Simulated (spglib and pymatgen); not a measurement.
Space group Cmmm (No. 65); a = 5.263 Å, b = 8.860 Å, c = 4.161 Å, α = β = γ = 90.00°

```tsv
atom	site	symmetry	x	y	z
La	2b	mmm	0.0000	0.5000	0.0000
Al	2d	mmm	0.5000	0.5000	0.5000
Cu	4i	m2m	0.0000	0.1664	0.0000
Cu	4f	..2/m	0.2500	0.2500	0.5000
```

Task: Generate every atomic position in the conventional cell.

Result: 12 atoms, in fractional coordinates:

| atom | x | y | z |
|---|---|---|---|
| La | 0.0000 | 0.5000 | 0.0000 |
| La | 0.5000 | 0.0000 | 0.0000 |
| Al | 0.0000 | 0.0000 | 0.5000 |
| Al | 0.5000 | 0.5000 | 0.5000 |
| Cu | 0.0000 | 0.1664 | 0.0000 |
| Cu | 0.0000 | 0.8336 | 0.0000 |
| Cu | 0.5000 | 0.3336 | 0.0000 |
| Cu | 0.5000 | 0.6664 | 0.0000 |
| Cu | 0.2500 | 0.2500 | 0.5000 |
| Cu | 0.2500 | 0.7500 | 0.5000 |
| Cu | 0.7500 | 0.2500 | 0.5000 |
| Cu | 0.7500 | 0.7500 | 0.5000 |

The structure is the DFT-relaxed one (GGA, GGA+U or r2SCAN) of Materials Project entry mp-1222898. (spglib and pymatgen; tolerance 0.01 Å.)
